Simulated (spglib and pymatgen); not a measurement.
Simulated powder pattern, Co Kα, λ = 1.79026 Å (kinematic, ideal powder, no thermal factors, no anomalous dispersion; the 14 strongest lines at most, above 1 %, up to 2θ = 90°):

| 2θ (°) | I/Imax (%) |
|---|---|
| 18.65 | 30 |
| 24.96 | 16 |
| 27.23 | 51 |
| 35.00 | 100 |
| 35.01 | 100 |
| 38.43 | 38 |
| 38.82 | 38 |
| 44.44 | 24 |
| 46.71 | 18 |
| 55.77 | 46 |
| 60.45 | 21 |
| 67.31 | 16 |
| 67.83 | 17 |
| 67.84 | 17 |

### Question
To which candidate does the pattern belong?
A. Ti3(BiO3)4, Aea2 (No. 41), a = 5.4212 Å, b = 32.9663 Å, c = 5.4646 Å, α = β = γ = 90.00°
B. Ti3(BiO3)4, Cc (No. 9), a = 33.1408 Å, b = 5.3869 Å, c = 5.4397 Å, α = γ = 90.00°, β = 90.03°
C. Ti3(BiO3)4, Aea2 (No. 41), a = 33.5080 Å, b = 5.5156 Å, c = 5.4283 Å, α = β = γ = 90.00°

### Answer
B, Ti3(BiO3)4, Cc (No. 9), a = 33.1408 Å, b = 5.3869 Å, c = 5.4397 Å, α = γ = 90.00°, β = 90.03°

Other candidates: Ti3(BiO3)4, DFT-relaxed, Materials Project mp-23427; Ti3(BiO3)4, DFT-relaxed, Materials Project mp-622198.

The structure is the DFT-relaxed one (GGA, GGA+U or r2SCAN) of Materials Project entry mp-558277. (spglib and pymatgen; tolerance 0.01 Å.)
